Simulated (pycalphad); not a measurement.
Computed with pycalphad from the COST 507 light-alloy database (1999), at 1 atm. The database dates from 1999; later assessments differ in places, in temperatures and in the compounds included. Amounts are mole fractions of atoms.

Q: Give the equilibrium state of Zn-39.3Sn (at.%) at 420 K.

A: 
```
T = 420.00 K, P = 101325 Pa, N = 1 mol of atoms
G = -19651 J/mol, H = 3280 J/mol, S = 54.60 J/(mol K)  (SER reference)
chemical potentials (J/mol): Zn -18053, Sn -22120
phase             fraction      x(Zn)      x(Sn)
HCP_ZN              0.6054     0.9999   0.000147
BCT_A5              0.3946     0.0043     0.9957
```

Q: Give the equilibrium state of Zn-39.3Sn (at.%) at 520 K.

A: 
```
T = 520.00 K, P = 101325 Pa, N = 1 mol of atoms
G = -25850 J/mol, H = 10759 J/mol, S = 70.40 J/(mol K)  (SER reference)
chemical potentials (J/mol): Zn -23402, Sn -29631
phase             fraction      x(Zn)      x(Sn)
LIQUID              0.5088     0.2284     0.7716
HCP_ZN              0.4912     0.9991   0.000899
```

HCP_ZN is hcp (Zn); BCT_A5 is bct (Sn).
